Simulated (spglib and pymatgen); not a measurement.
Er2CdGe2: a form to analyse

Er2CdGe2: tetragonal, a = 7.2307 Å, b = 7.2307 Å, c = 4.1263 Å, α = 90.00°, β = 90.00°, γ = 90.00°.

Question: Give the spacings of the planes (3 0 -1) and (3 -2 -1) and the angle between them.

Answer: d(3 0 -1) = 2.081 Å, d(3 -2 -1) = 1.804 Å, angle between normals 29.9°; both lie in the zone [-1 0 -3].

Question: Give the spacings of the planes (-2 3 2) and (3 0 -2) and the angle between them.

Answer: d(-2 3 2) = 1.438 Å, d(3 0 -2) = 1.567 Å, angle between normals 142.0°; both lie in the zone [-6 2 -9].

Question: Give the spacings of the planes (-1 3 -1) and (110) and the angle between them.

Answer: d(-1 3 -1) = 2.000 Å, d(110) = 5.113 Å, angle between normals 67.0°; both lie in the zone [1 -1 -4].

Coordinates from mp-1079052 of the Materials Project (computed, not measured). Worked out with spglib and pymatgen to 0.01 Å.
